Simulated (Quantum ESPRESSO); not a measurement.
**Quantum ESPRESSO run on Ge (R-3m, 2 atoms in the cell): self-consistent single point**

Method: PBE, PSlibrary ultrasoft (PBE) pseudopotentials (plane waves; Quantum ESPRESSO).

Input:

```fortran
&CONTROL
   calculation = 'scf'
   prefix = 'ge'
   outdir = './work'
   pseudo_dir = './'
   tprnfor = .true.
   tstress = .true.
/
&SYSTEM
   ibrav = 5
   celldm(1) = 7.5982376715
   celldm(4) = 0.500000000000
   nat = 2
   ntyp = 1
   ecutwfc = 30
   ecutrho = 180
   occupations = 'smearing'
   smearing = 'fermi-dirac'
   degauss = 0.000734986
/
&ELECTRONS
   conv_thr = 1e-10
/
ATOMIC_SPECIES
Ge    72.6300  Ge.pbe-n-rrkjus_psl.1.0.0.UPF
ATOMIC_POSITIONS {crystal}
Ge    0.0050770000    0.0050770000    0.0050770000
Ge    0.2500000000    0.2500000000    0.2500000000
K_POINTS {automatic}
6 6 6  0 0 0
```

Output, abridged:

```
     G-vector sticks info
     --------------------
     sticks:   dense  smooth     PW     G-vecs:    dense   smooth      PW
     Sum         721     475    163                12627     6855    1363

     bravais-lattice index     =            5
     lattice parameter (alat)  =       7.5982  a.u.
     unit-cell volume          =     310.1870 (a.u.)^3
     number of atoms/cell      =            2
     number of atomic types    =            1
     number of electrons       =         8.00
     number of Kohn-Sham states=            8
     kinetic-energy cutoff     =      30.0000  Ry
     charge density cutoff     =     180.0000  Ry
     scf convergence threshold =      1.0E-10
     mixing beta               =       0.7000
     number of iterations used =            8  plain     mixing
     Exchange-correlation= PBE
                           (   1   4   3   4   0   0   0)

     crystal axes: (cart. coord. in units of alat)
               a(1) = (   0.500000  -0.288675   0.816497 )
               a(2) = (   0.000000   0.577350   0.816497 )
               a(3) = (  -0.500000  -0.288675   0.816497 )

     reciprocal axes: (cart. coord. in units 2 pi/alat)
               b(1) = (  1.000000 -0.577350  0.408248 )
               b(2) = (  0.000000  1.154701  0.408248 )
               b(3) = ( -1.000000 -0.577350  0.408248 )

     ./Ge.pbe-n-rrkjus_psl.1.0.0.UPF
     Pseudo is Ultrasoft + core correction, Zval =  4.0
     Using radial grid of 1207 points,  4 beta functions with:
     Q(r) pseudized with 0 coefficients

     atomic species   valence    mass     pseudopotential
     Ge                4.00    72.63000     Ge( 1.00)

      6 Sym. Ops. (no inversion) found

   Cartesian axes

     site n.     atom                  positions (alat units)
         1        Ge     tau(   1) = (   0.0000000  -0.0000000   0.0124361  )
         2        Ge     tau(   2) = (   0.0000000  -0.0000000   0.6123724  )

     number of k points=    32  Fermi-Dirac smearing, width (Ry)=  0.0007
                       cart. coord. in units 2pi/alat
        k(    1) = (   0.0000000   0.0000000   0.0000000), wk =   0.0092593
        k(    2) = (  -0.1666667  -0.0962250   0.0680414), wk =   0.0555556
        k(    3) = (  -0.3333333  -0.1924501   0.1360828), wk =   0.0555556
   [... 29 lines left out ...]

     Dense  grid:    12627 G-vectors     FFT dimensions: (  36,  36,  36)

     Smooth grid:     6855 G-vectors     FFT dimensions: (  27,  27,  27)

     Initial potential from superposition of free atoms

     starting charge       7.9985, renormalised to       8.0000

     Self-consistent Calculation

     iteration #  1     ecut=    30.00 Ry     beta= 0.70
     Davidson diagonalization with overlap
     ethr =  1.00E-02,  avg # of iterations =  3.2

     Threshold (ethr) on eigenvalues was too large:
     Diagonalizing with lowered threshold

     Davidson diagonalization with overlap
     ethr =  3.96E-04,  avg # of iterations =  1.8

     total energy              =     -23.56543311 Ry
     estimated scf accuracy    <       0.03214209 Ry

     iteration #  2     ecut=    30.00 Ry     beta= 0.70
     Davidson diagonalization with overlap
     ethr =  4.02E-04,  avg # of iterations =  1.0

     total energy              =     -23.56623472 Ry
     estimated scf accuracy    <       0.00168018 Ry

     iteration #  3     ecut=    30.00 Ry     beta= 0.70
     Davidson diagonalization with overlap
     ethr =  2.10E-05,  avg # of iterations =  2.5

     total energy              =     -23.56628583 Ry
     estimated scf accuracy    <       0.00001721 Ry

     iteration #  4     ecut=    30.00 Ry     beta= 0.70
     Davidson diagonalization with overlap
     ethr =  2.15E-07,  avg # of iterations =  2.9

     total energy              =     -23.56628934 Ry
     estimated scf accuracy    <       0.00000014 Ry

     iteration #  5     ecut=    30.00 Ry     beta= 0.70
     Davidson diagonalization with overlap
     ethr =  1.78E-09,  avg # of iterations =  2.5

     total energy              =     -23.56628945 Ry
     estimated scf accuracy    <       0.00000001 Ry

     iteration #  6     ecut=    30.00 Ry     beta= 0.70
     Davidson diagonalization with overlap
     ethr =  1.68E-10,  avg # of iterations =  2.0

     End of self-consistent calculation

          k = 0.0000 0.0000 0.0000 (   869 PWs)   bands (ev):

    -6.9749   5.3848   5.6442   5.7884   5.7884   8.1111   8.1111   8.4250

          k =-0.1667-0.0962 0.0680 (   881 PWs)   bands (ev):

    -6.6490   2.5379   4.9692   5.2717   6.5659   8.7637   9.0504   9.8397

   [... 30 blocks of this kind left out ...]

     the Fermi energy is     5.7610 ev

!    total energy              =     -23.56628946 Ry
     estimated scf accuracy    <          7.9E-11 Ry
     smearing contrib. (-TS)   =      -0.00001545 Ry
     internal energy E=F+TS    =     -23.56627401 Ry

     The total energy is F=E-TS. E is the sum of the following terms:
     one-electron contribution =       4.55384989 Ry
     hartree contribution      =       1.17440980 Ry
     xc contribution           =     -13.25479477 Ry
     ewald contribution        =     -16.03973893 Ry

     convergence has been achieved in   6 iterations

     Forces acting on atoms (cartesian axes, Ry/au):

     atom    1 type  1   force =     0.00000000    0.00000000   -0.02269732
     atom    2 type  1   force =     0.00000000    0.00000000    0.02269732

     Total force =     0.032099     Total SCF correction =     0.000000

          total   stress  (Ry/bohr**3)                   (kbar)     P=       31.28
   0.00014512   0.00000000  -0.00000000           21.35        0.00       -0.00
   0.00000000   0.00014512   0.00000000            0.00       21.35        0.00
  -0.00000000   0.00000000   0.00034772           -0.00        0.00       51.15

   JOB DONE.
```

The run converged in 6 iterations.

The starting cell has typed, rounded lattice constants, without a prior relaxation at this level. Its lattice was rescaled by up to half a per cent. One atom was moved a little off its site on purpose. With a pressure of about 3 GPa the cell is away from its equilibrium volume at this level.
